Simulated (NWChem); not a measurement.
# C4H5F; SMILES [C@H]1(CC=C1)F

```xyz
10

F      0.0475     1.6999     0.2678
C      0.0335     0.5075    -0.4415
C      1.0452    -0.5397    -0.0354
C      0.1028    -1.4525     0.2419
C     -1.0688    -0.5172    -0.0122
H      0.0230     0.7618    -1.5086
H      2.1309    -0.5443    -0.0353
H      0.1410    -2.5042     0.5131
H     -1.7947    -0.8111    -0.7808
H     -1.6044    -0.1897     0.8849
```
Atoms are numbered in this order, from 1.

All runs: NWChem. The geometry was optimised at B3LYP/6-31G* (spherical d). Ions are spin-unrestricted doublets at the neutral geometry; other ion states weren't tried.

For level PBE0/def2-SVP:

```yaml
"−ε(HOMO) (eV)": 7.72
```

### Question
What are these values for level PBE/def2-SVP?

### Answer
- −ε(HOMO) (eV) = 6.50
